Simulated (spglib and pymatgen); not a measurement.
# WCl5 structure problem

WCl5: monoclinic, a = 17.7788 Å, b = 17.9805 Å, c = 6.2313 Å, α = 90.00°, β = 96.08°, γ = 90.00°.

Problem. Give the spacings of the planes (321) and (111) and the angle between them.

Solution. d(321) = 3.701 Å, d(111) = 5.402 Å, angle between normals 24.0°; both lie in the zone [1 -2 1].

Problem. Compute d for (3 0 -2) and (1 -2 3) and their interplanar angle.

Solution. d(3 0 -2) = 2.870 Å, d(1 -2 3) = 1.977 Å, angle between normals 142.6°; both lie in the zone [-4 -11 -6].

Problem. Compute d for (101) and (310) and their interplanar angle.

Solution. d(101) = 5.663 Å, d(310) = 5.600 Å, angle between normals 66.6°; both lie in the zone [-1 3 1].

Coordinates from mp-27160 of the Materials Project (computed, not measured). Analysis: spglib and pymatgen, 0.01 Å.
